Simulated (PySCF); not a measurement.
Gas-phase reaction: 2 SnCl₃ + H₂ → 2 SnCl₂ + 2 HCl

Energies from PySCF, thermal terms from the rigid-rotor harmonic-oscillator model, ideal gas at 1 bar. † marks an energy on the PBE0/def2-TZVP geometry and frequencies; other levels use their own. MP2 and CCSD(T) freeze the core. Open shells (unrestricted): SnCl₃ (multiplicity 2); the rest are closed-shell singlets. B3LYP is the form with VWN-RPA correlation. Sn: scalar-relativistic def2 core potential, no spin-orbit coupling. SnCl₃: computed as isolated molecules; such fragments, hydroxides, amides, oligomers or adducts are transient or little studied in the gas. MP2 isn't extrapolated to the basis-set limit; its ΔH°(298 K) is -43.8 kJ in def2-SVP and -87.3 kJ in def2-TZVPP. CCSD(T) isn't extrapolated to the basis-set limit. The harmonic model lacks anharmonicity and excited electronic states, which grow with temperature; levels with a mode under 35 cm⁻¹ are left out. Soft modes under 120 cm⁻¹ make the harmonic entropy rough for SnCl₃, SnCl₂.

```csv
level,"ΔE electronic, kJ","ΔH°(298 K), kJ","ΔS°(298 K), J/K","ΔG°(2500 K), kJ"
B3LYP/def2-TZVP†,-89,-87,152,-414
CCSD(T)/def2-SVP†,-70,-68,152,-395
HF/def2-TZVP†,-30,-28,152,-355
MP2/def2-SVP†,-46,-44,152,-371
PBE0/def2-QZVP†,-67,-65,152,-392
PBE0/def2-SVP†,-63,-61,152,-389
PBE0/def2-TZVP,-61,-59,152,-386
r2SCAN/def2-TZVP†,-35,-33,152,-360
LDA/def2-TZVP†,-56,-54,152,-381
ωB97X-V/def2-TZVP†,-60,-58,152,-385
```
ΔH° is lowest at B3LYP/def2-TZVP† and highest at HF/def2-TZVP†. No reference value is set beside these.
